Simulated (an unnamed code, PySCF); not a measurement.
disilene (H₄Si₂), SMILES [SiH2]=[SiH2].

The structure is a stationary point at B3LYP-D3(BJ)/def2-TZVP.

Vertical ionisation energy (IE) and electron affinity (EA) in eV. Rows of orbital energies are one-electron estimates. Where ΔSCF, EOM or ADC give a negative EA the extra electron is unbound and the value depends on the basis.

```csv
level,IE,EA
"−ε(HOMO), −ε(LUMO), ωB97X/def2-TZVPD (PySCF)",8.09,0.31
"−ε(HOMO), −ε(LUMO), PBE/def2-TZVPD (PySCF)",5.36,2.90
ADC(2)/aug-cc-pVDZ (PySCF),7.87,0.39
"ΔSCF, CAM-B3LYP/def2-TZVPD (unnamed code), final states of multiplicity 2 and 2",8.05,0.46
"ΔSCF, PBE/def2-TZVPD (unnamed code), final states of multiplicity 2 and 2",8.17,0.43
```

**Question.** What vertical singlet–triplet gap does ΔSCF give with CAM-B3LYP/def2-TZVPD (unnamed code) and with PBE/def2-TZVPD (unnamed code)? (An estimate is asked for; the answer gives what the named calculation found.)

**Answer.** 1.55 and 1.65 eV (triplet above singlet where positive).

**Question.** Beyond the first one, list the lowest photoelectron lines from ADC(2)/aug-cc-pVDZ run with PySCF with their pole strengths (two spins summed). (An estimate is asked for; the answer gives what the named calculation found.)

**Answer.** 11.29 eV (1.78), 12.10 eV (1.77), 12.78 eV (1.74), 15.79 eV (0.08), 16.03 eV (1.61).
